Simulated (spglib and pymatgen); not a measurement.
Space group P-3m1 (No. 164); a = b = 3.3596 Å, c = 8.0238 Å, α = β = 90.00°, γ = 120.00°

```
atom  site  symmetry       x       y       z
----  ----  --------  ------  ------  ------
Zr      1b      -3m.  0.0000  0.0000  0.5000
Zr      2d       3m.  0.3333  0.6667  0.1781
H       1a      -3m.  0.0000  0.0000  0.0000
C       2d       3m.  0.6667  0.3333  0.3244
```

Q: Generate every atomic position in the conventional cell.

A: 6 atoms, in fractional coordinates:

```csv
atom,x,y,z
Zr,0.0000,0.0000,0.5000
Zr,0.3333,0.6667,0.1781
Zr,0.6667,0.3333,0.8219
H,0.0000,0.0000,0.0000
C,0.3333,0.6667,0.6756
C,0.6667,0.3333,0.3244
```

Coordinates from mp-1215581 of the Materials Project (computed, not measured). By spglib and pymatgen, symprec 0.01 Å.
